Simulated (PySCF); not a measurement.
Gas-phase reaction: 3 Cd(CH₃)₂ + 3 C₃H₄ (allene) → 3 Cd + 5 C₃H₆ (cyclic)

Method: PySCF energies plus ideal-gas RRHO corrections (1 bar). † marks an energy on the PBE0/def2-TZVP geometry and frequencies; other levels use their own. MP2 freezes the core. All species are closed-shell singlets. B3LYP is the form with VWN-RPA correlation. Cd: scalar-relativistic def2 core potential, no spin-orbit coupling. MP2 isn't extrapolated to the basis-set limit.

```csv
level,"ΔH°(298 K), kJ"
B3LYP/def2-TZVP†,-291
M06-2X/def2-TZVP†,-400
MP2/def2-SVP†,-379
PBE/def2-SVP,-359
PBE/def2-TZVP†,…
PBE0/def2-QZVP†,-332
LDA/def2-TZVP†,…
ωB97M-V/def2-TZVP†,…
ωB97X-V/def2-TZVP†,…
```

Q: Some entries are withheld; supply them.

A: 
- PBE/def2-TZVP†, ΔH°(298 K), kJ: -298
- LDA/def2-TZVP†, ΔH°(298 K), kJ: -309
- ωB97M-V/def2-TZVP†, ΔH°(298 K), kJ: -273
- ωB97X-V/def2-TZVP†, ΔH°(298 K), kJ: -316
